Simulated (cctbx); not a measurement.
## Diagnosing a refinement

Cell a = 10.5940 Å, b = 10.7120 Å, c = 3.7570 Å, α = 90.00°, β = 90.00°, γ = 90.00°; space group Cmmm (no. 65).

The data are simulated with cctbx, not measured: synchrotron X-rays, λ = 0.6889 Å, to d = 0.84 Å, 80 % of the full sphere, strongest reflection 20000 counts, noise from counting, a 4 % proportional error and a noise floor of 8 counts (s.d.); no absorption, and some extinction, which the refinements don't model.

An anisotropic refinement with weights 1/σ² prints:

```text
Rint 0.035, 243 unique reflections to 0.84 A
cycle     R1     wR2    GooF  max shift (A)
   1  0.3052  0.6170  21.254   0.00719
   2  0.1146  0.2940  10.129   0.00025
final R1 0.1143 wR2 0.2940 GooF 10.128  parameters 20  data/parameter 12.2
atom        x        y        z      Ueq    occ   su(xyz)  su(Uiso or U11)
Ce1    0.25000  0.25000  0.00000  -0.0132  1.000  0.00000  0.0022  NPD
Pt1    0.50000  0.18242  0.50000   0.0268  1.000  0.00058  0.0034
Ce2    0.82019  0.00000  0.50000   0.0063  1.000  0.00058  0.0031
Pd1    0.50000  0.62470  0.00000   0.0111  1.000  0.00082  0.0050
Pd2    0.37487  0.00000  0.00000   0.0125  1.000  0.00086  0.0048
difference map: max 28.00 min -7.56 rms 2.51
Q1    0.2500  0.2500  0.0000    4   29.07  0.00 A from Ce1
Q2    0.1388  0.5000  0.0000    4    8.22  0.15 A from Pd2
Q3    0.0000  0.1415  0.0000    4    6.62  0.18 A from Pd1
Q4    0.1867  0.0000  0.5000    4    6.43  0.07 A from Ce2
Q5    0.0000  0.2058  0.5000    4    5.37  1.20 A from Pt1
Q6    0.0815  0.2456  0.0000    8    4.03  1.56 A from Pd1
```

**Question.** Can this result stand? If not, what is the likely fault?

Mend it. The fault: elements exchanged: Pt1 is Ce and Ce1 is Pt. Against the right model at the same level, R1 goes from 0.0107 to 0.1143 and GooF from 0.84 to 10.13, U of Ce1 shrinks from 0.0102 to -0.0132 Å², U of Pt1 swells from 0.0110 to 0.0268 Å², the top difference peak, 29.1 e/Å³, lies on Ce1 and Ce1 goes non-positive-definite. Pt1 has 20 electrons too many and its U swells to shed them, as expected; Ce1 has 20 electrons too few and its U shrinks to make up, as expected.

The compound is Ce2Pd2Pt. The right model at the same level gives:

```text
Rint 0.035, 243 unique reflections to 0.84 A
cycle     R1     wR2    GooF  max shift (A)
   1  0.0183  0.0421   1.451   0.00055
   2  0.0107  0.0243   0.836   0.00000
final R1 0.0107 wR2 0.0243 GooF 0.836  parameters 20  data/parameter 12.2
atom        x        y        z      Ueq    occ   su(xyz)  su(Uiso or U11)
Pt1    0.25000  0.25000  0.00000   0.0102  1.000  0.00000  0.0002
Ce1    0.50000  0.18191  0.50000   0.0110  1.000  0.00005  0.0003
Ce2    0.82052  0.00000  0.50000   0.0109  1.000  0.00005  0.0002
Pd1    0.50000  0.62532  0.00000   0.0138  1.000  0.00007  0.0004
Pd2    0.37418  0.00000  0.00000   0.0159  1.000  0.00007  0.0004
difference map: max 1.13 min -0.87 rms 0.23
Q1    0.0886  0.0000  0.0000    4    1.15  1.64 A from Pd1
Q2    0.1840  0.0555  0.0000    8    0.87  1.97 A from Ce2
Q3    0.0826  0.5000  0.3723    8    0.80  1.47 A from Pd2
Q4    0.0000  0.0000  0.2610    4    0.73  1.66 A from Pd1
Q5    0.1845  0.2884  0.3642   16    0.66  1.59 A from Pt1
Q6    0.0517  0.1908  0.5000    8    0.63  1.47 A from Ce1
```

The model is made up (kin elements in a known structure type, no relaxation), so it says nothing on whether the phase exists.

Measured cost of the runs behind these results (cctbx, Ce2Pd2Pt), all on 1 thread of Arm Neoverse V2, shared host:

| run | wall time |
| --- | --- |
| refinement | 0.41 s |
| refinement (altered settings) | 0.42 s |

[Middle refinement cycles are left out of these outputs.]

[Logs are printed without paths, hosts, clocks, repeated set-up lines and the standing remarks that a program may print on its own settings, such as how far it seeks lower states.]
